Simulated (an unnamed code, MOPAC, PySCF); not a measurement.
Quantity: isomer energy relative to the lowest isomer of its set, in kcal/mol, for 19 gas-phase cases. Each level is set beside frozen-core CCSD(T)/cc-pVTZ (unnamed code) at the same geometry; that level has limits of its own, so these are differences and not errors against nature. The cases were drawn at random from main-group species without core potentials whose T1 diagnostic is under 0.02 (0.04 for open shells) and whose DFT solution showed no instability where it was tested. HF, MP2 and DFT values come from PySCF or the unnamed code, semi-empirical ones (differences of heats of formation) from MOPAC.

```
case                                                                                                    reference level  PBE-D3(BJ)/def2-TZVP
------------------------------------------------------------------------------------------------------  ---------------  --------------------
`[H]/N=C\B=C` against `C=CB=N`                                                                                     51.5                  47.0
`OC(S)S` against `OCSS`                                                                                            3.72                  6.53
`C=CCOC` (C–C–C–O torsion -129°, C–C–O–C torsion -177°) against `C=CCCO`                                           11.6                  11.2
`C[SiH2]CO` (C–Si–C–O torsion 173°, Si–C–O–H torsion -54°) against `C[SiH](C)O` (C–Si–O–H torsion 68°)             50.5                  47.6
`O=C=CO` against `O=CC=O` (O–C–C–O torsion 180°)                                                                   15.9                  11.5
`C[Si]1=[SiH][SiH2]1` against `C1=[SiH][SiH2][SiH2]1`                                                              11.5                  7.70
`N=C1[SiH2][SiH2]1` against `C1=N[SiH2][SiH2]1`                                                                    31.9                  27.1
`C1=CN=CC[CH+]1` against `c1cc[nH+]cc1`                                                                            54.7                  52.5
`C/C=C/C` against `C=C(C)C`                                                                                        1.12                  0.69
`BBNC` against `BNBC` (B–N–B–C torsion 180°)                                                                       49.5                  46.8
`N=C=NC=O` against `N#CNC=O`                                                                                       7.73                 -0.24
`C[C@@H]1BC1` against `B/C=C/C`                                                                                    18.0                  14.7
`BC1CC1` against `B/C=C/C`                                                                                         8.29                  6.72
`C[SiH2]C=C=[SiH2]` against `CC1=C[Si@@H]1[SiH3]`                                                                  6.55                  8.30
`B/C=C\C` against `B/C=C/C`                                                                                        2.12                  1.99
`C1[SiH]=[SiH][SiH2]1` against `C1=[SiH][SiH2][SiH2]1`                                                             0.96                 -0.56
`B=NC#N` against `N#CB=N`                                                                                          14.4                  9.82
`C=[Si](N)[SiH3]` against `C/[SiH]=[SiH]\N`                                                                        1.36                  3.02
`C/C=C\C` against `C=C(C)C`                                                                                        2.23                  1.64
```

| level | cases | mean signed difference | mean absolute difference | largest |
|---|---|---|---|---|
| B3LYP-D3(BJ)/def2-TZVP | 4 | -1.73 | 1.73 | -2.21 |
| CAM-B3LYP-D3(BJ)/def2-TZVP | 5 | -0.33 | 1.14 | -3.21 |
| PBE-D3(BJ)/def2-TZVP | 19 | -2.10 | 2.75 | -7.97 |
| TPSSh-D3(BJ)/def2-TZVP | 5 | -1.36 | 2.74 | -5.82 |
| ωB97X-D3(BJ)/def2-TZVP | 4 | +1.03 | 1.68 | +5.39 |
| frozen-core MP2/cc-pVTZ | 19 | +0.55 | 1.39 | +5.04 |
| B3LYP/3-21G | 13 | -0.59 | 4.60 | -10.1 |
| B3LYP/6-311+G** | 13 | -1.45 | 2.05 | -5.07 |
| B3LYP/6-31G* | 13 | -1.35 | 2.72 | -6.97 |
| BP86/6-31G* | 13 | -2.52 | 3.16 | -7.55 |
| M06-2X/6-31G* | 13 | -1.18 | 2.10 | -6.80 |
| PBE/6-31G* | 13 | -2.67 | 3.54 | -7.86 |
| SVWN5/6-31G* | 13 | -3.05 | 3.83 | -9.68 |
| frozen-core MP2/6-31G* | 13 | +0.94 | 2.43 | +5.97 |
| HF/3-21G | 13 | +1.24 | 5.91 | -12.2 |
| HF/6-31G* | 13 | +0.60 | 3.61 | +7.91 |
| HF/STO-3G | 13 | +3.65 | 9.27 | +25.7 |
| HF/cc-pVTZ | 19 | +0.68 | 2.85 | -6.31 |
| AM1 | 13 | -4.91 | 8.95 | -37.5 |
| PM3 | 13 | -2.64 | 6.64 | -15.3 |
| PM6 | 13 | -4.88 | 7.23 | -24.4 |
| PM7 | 13 | -4.83 | 9.36 | +19.3 |

PBE-D3(BJ)/def2-TZVP lies farthest off for `N=C=NC=O` against `N#CNC=O` (-7.97 kcal/mol); `N=C1[SiH2][SiH2]1` against `C1=N[SiH2][SiH2]1` (-4.80 kcal/mol); `B=NC#N` against `N#CB=N` (-4.59 kcal/mol). It lies closest for `B/C=C\C` against `B/C=C/C` (-0.13 kcal/mol); `C=CCOC` (C–C–C–O torsion -129°, C–C–O–C torsion -177°) against `C=CCCO` (-0.42 kcal/mol); `C/C=C/C` against `C=C(C)C` (-0.43 kcal/mol).
